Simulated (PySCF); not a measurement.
trifluoroiodomethane (CF3I), SMILES FC(F)(F)I. The structure is a stationary point at PBE0-D3(BJ)/def2-SVP. The def2 effective core potentials stand for the cores of I; spin–orbit coupling is left out.

Task: Give the equilibrium geometry at PBE0-D3(BJ)/def2-SVP (PySCF confirms it by a frequency run) as Cartesian coordinates in Å, and its point group. (An estimate is asked for; the answer gives what the named calculation found.)

Result: point group C3v.
```xyz
5

F      1.0728    -0.6194    -1.6433
C      0.0000     0.0000    -1.1914
F      0.0000     1.2387    -1.6433
F     -1.0728    -0.6194    -1.6433
I      0.0000     0.0000     0.9720
```
